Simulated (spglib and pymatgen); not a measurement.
Space group Fm-3m (No. 225); a = b = c = 10.438 Å, α = β = γ = 90.00°

```
atom  site  symmetry       x       y       z
----  ----  --------  ------  ------  ------
K       8c      -43m  0.2500  0.2500  0.2500
Re      4a      m-3m  0.0000  0.0000  0.0000
Br     24e      4m.m  0.0000  0.0000  0.2417
```

### Question
Do the factor-group analysis of the Γ-point phonons.

### Answer
Point group m-3m, 9 atoms in the primitive cell, 27 modes. Γ = A1g + Eg + T1g + 2T2g + 4T1u + T2u. Acoustic: T1u. IR active: 3T1u. Raman active: A1g + Eg + 2T2g. Silent: T1g + T2u. (Labels as in phonopy's character tables, standard setting.)

### Question
Can this crystal be polar, piezoelectric or chiral, and how many independent tensor components has it?

### Answer
```
Item                                                                                   Result
------------------------  -------------------------------------------------------------------
Point group                                                                              m-3m
Centre of inversion                                                                       yes
Chiral (Sohncke) group                                                                     no
Spontaneous polarisation                                                            forbidden
Dielectric tensor                                       1 independent; non-zero ε11, ε22, ε33
Piezoelectric tensor                                                                 all zero
Elastic tensor            3 independent; non-zero C11, C12, C13, C22, C23, C33, C44, C55, C66
```

(Cartesian frame: a along x, b in the xy plane; Voigt indices.)

Coordinates from mp-23021 of the Materials Project (computed, not measured). Analysis: spglib and pymatgen, 0.01 Å.
